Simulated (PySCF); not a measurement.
Gas-phase reaction: 2 SnH₂ + 4 FO ⇌ SnF₂ + 2 HO₂ + SnH₂F₂

Computed with PySCF and rigid-rotor harmonic-oscillator thermochemistry at 1 bar. † marks an energy on the PBE0/def2-TZVP geometry and frequencies. CCSD(T) freezes the core. Open shells (unrestricted): FO (multiplicity 2), HO₂ (multiplicity 2); the rest are closed-shell singlets. Spin-orbit splitting is ignored; it lowers the true energy and changes the entropy of FO. Sn: scalar-relativistic def2 core potential, no spin-orbit coupling. SnH₂, SnH₂F₂: computed as isolated molecules; such fragments, hydroxides, amides, oligomers or adducts are transient or little studied in the gas. CCSD(T) isn't extrapolated to the basis-set limit.

LDA/def2-TZVP† gives ΔH°(298 K) = -1952 kJ.

Q: What do ωB97X-V/def2-TZVP†, CCSD(T)/def2-TZVPP†, CCSD(T)/def2-SVP† give?

A: ωB97X-V/def2-TZVP†: -1858 kJ; CCSD(T)/def2-TZVPP†: -1857 kJ; CCSD(T)/def2-SVP†: -1773 kJ. For scale, ΔH°(298 K) is -1952 kJ at this level, -1862 kJ at ωB97M-V/def2-TZVP†, and runs from -1997 to -1695 kJ over the 18 levels computed.
